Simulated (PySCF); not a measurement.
## Exercise with solution: oscillator strength and radiative lifetime

C4H5BO2, SMILES C=CB1OC=CO1.

Geometry: ωB97X-D3(BJ)/def2-SVP. This is a generated structure with no PubChem entry under its InChIKey; it may be hypothetical. One conformer was computed; it need not be the lowest.

TDA-PBE/def2-SVPD (PySCF) puts the first singlet state with f over 0.02 at 4.45 eV (vertical), with the transition dipole (0.050, 1.359, 0.000) in atomic units.

### Question
Find the oscillator strength, the wavelength and the radiative lifetime that this transition would have in vacuum if emission retraced absorption.

### Answer

|μ|² = 1.8494 au, so |μ| = 3.46 D. ΔE = 4.45/27.211 = 0.1635 hartree. f = (2/3) ΔE |μ|² = 0.202 (the program prints 0.202).
λ = 1239.84/4.45 = 279 nm; ν = 35892 cm⁻¹.
Einstein's coefficient A = 0.6670 ν² f s⁻¹ (ν in cm⁻¹) = 1.7e8 s⁻¹, so τ = 1/A = 5.8 ns. This state is S1. The figure is the radiative limit of this one transition; relaxation, internal conversion, crossing to triplets and a medium change what is measured.
